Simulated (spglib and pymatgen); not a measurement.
```cif
data_Bi2IO4Tm
_chemical_formula_sum 'Tm1 Bi2 I1 O4'
_space_group_name_H-M_alt 'P4/mmm'
_space_group_IT_number 123
_space_group_name_Hall '-P 4 2'
_cell_length_a 3.92136
_cell_length_b 3.92136
_cell_length_c 9.67315
_cell_angle_alpha 90.000
_cell_angle_beta 90.000
_cell_angle_gamma 90.000
loop_
_atom_site_label
_atom_site_type_symbol
_atom_site_symmetry_multiplicity
_atom_site_Wyckoff_symbol
_atom_site_fract_x
_atom_site_fract_y
_atom_site_fract_z
_atom_site_occupancy
Tm1 Tm 1 a 0.00000 0.00000 0.00000 1
Bi1 Bi 2 h 0.50000 0.50000 0.25569 1
I1 I 1 b 0.00000 0.00000 0.50000 1
O1 O 4 i 0.00000 0.50000 0.13954 1
```

Task: Do the factor-group analysis of the Γ-point phonons.

Result: Point group 4/mmm, 8 atoms in the primitive cell, 24 modes. Γ = 2A1g + B1g + 3Eg + 4A2u + B2u + 5Eu. Acoustic: A2u + Eu. IR active: 3A2u + 4Eu. Raman active: 2A1g + B1g + 3Eg. Silent: B2u. (Labels as in phonopy's character tables, standard setting.)

Coordinates from mp-552738 of the Materials Project (computed, not measured). (spglib and pymatgen; tolerance 0.01 Å.)
